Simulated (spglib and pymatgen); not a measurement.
Ba5Si(Br3O2)2: monoclinic, a = 9.9901 Å, b = 15.5122 Å, c = 12.1718 Å, α = 90.00°, β = 104.80°, γ = 90.00°.

### Question
Compute d for (-1 2 1) and (313) and their interplanar angle.

### Answer
d(-1 2 1) = 5.767 Å, d(313) = 2.203 Å, angle between normals 91.6°; both lie in the zone [5 6 -7].

### Question
Compute d for (3 -2 -1) and (-1 3 3) and their interplanar angle.

### Answer
d(3 -2 -1) = 3.059 Å, d(-1 3 3) = 3.168 Å, angle between normals 123.1°; both lie in the zone [-3 -8 7].

### Question
Give the spacings of the planes (212) and (-2 2 3) and the angle between them.

### Answer
d(212) = 3.263 Å, d(-2 2 3) = 3.202 Å, angle between normals 82.0°; both lie in the zone [-1 -10 6].

Coordinates from mp-553884 of the Materials Project (computed, not measured). Analysis: spglib and pymatgen, 0.01 Å.
